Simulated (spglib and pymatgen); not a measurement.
```
CELL_PARAMETERS angstrom
      0.00000     4.93016     4.93016
      4.93016     0.00000     4.93016
      4.93016     4.93016     0.00000
ATOMIC_POSITIONS crystal
  Co 0.87400 0.87400 0.37800
  Co 0.12600 0.12600 0.62200
  Co 0.12600 0.62200 0.12600
  Co 0.87400 0.37800 0.87400
  Co 0.87400 0.87400 0.87400
  Co 0.12600 0.12600 0.12600
  Co 0.62200 0.12600 0.12600
  Co 0.37800 0.87400 0.87400
  Ru 0.50000 0.50000 0.50000
  S  0.75000 0.75000 0.75000
  S  0.25000 0.25000 0.25000
  S  0.74037 0.74037 0.25963
  S  0.25963 0.25963 0.74037
  S  0.25963 0.74037 0.74037
  S  0.74037 0.25963 0.25963
  S  0.74037 0.25963 0.74037
  S  0.25963 0.74037 0.25963
```

Question: Convert this structure to an XYZ file.

Answer: 
```xyz
17
Lattice="0.0000 4.9302 4.9302 4.9302 0.0000 4.9302 4.9302 4.9302 0.0000" Properties=species:S:1:pos:R:3 pbc="T T T"
Co     6.1726     6.1726     8.6179
Co     3.6878     3.6878     1.2424
Co     3.6878     1.2424     3.6878
Co     6.1726     8.6179     6.1726
Co     8.6179     8.6179     8.6179
Co     1.2424     1.2424     1.2424
Co     1.2424     3.6878     3.6878
Co     8.6179     6.1726     6.1726
Ru     4.9302     4.9302     4.9302
S      7.3952     7.3952     7.3952
S      2.4651     2.4651     2.4651
S      4.9302     4.9302     7.3003
S      4.9302     4.9302     2.5600
S      7.3003     4.9302     4.9302
S      2.5600     4.9302     4.9302
S      4.9302     7.3003     4.9302
S      4.9302     2.5600     4.9302
```

Coordinates from mp-1181796 of the Materials Project (computed, not measured). Analysis: spglib and pymatgen, 0.01 Å.
